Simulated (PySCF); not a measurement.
Gas-phase reaction: (CH3)3SiH + H3SiCCH + H2CSiH2 = 3 (CH3)2Si

Computed with PySCF and rigid-rotor harmonic-oscillator thermochemistry at 1 bar. † marks an energy on the PBE0/def2-TZVP geometry and frequencies; other levels use their own. 6-31G* has spherical d functions here. All species are closed-shell singlets. B3LYP is the form with VWN-RPA correlation. H2CSiH2, (CH3)2Si: computed as isolated molecules; such fragments, hydroxides, amides, oligomers or adducts are transient or little studied in the gas.

B3LYP/def2-TZVP† gives ΔH°(298 K) = 156 kJ.

What do r2SCAN/def2-TZVP†, B3LYP/6-31G*, BLYP/def2-TZVP† give?

r2SCAN/def2-TZVP†: 175 kJ; B3LYP/6-31G*: 124 kJ; BLYP/def2-TZVP†: 158 kJ. For scale, ΔH°(298 K) is 156 kJ at this level, 132 kJ at ωB97M-V/def2-TZVP†, and runs from 118 to 188 kJ over the 18 levels computed.
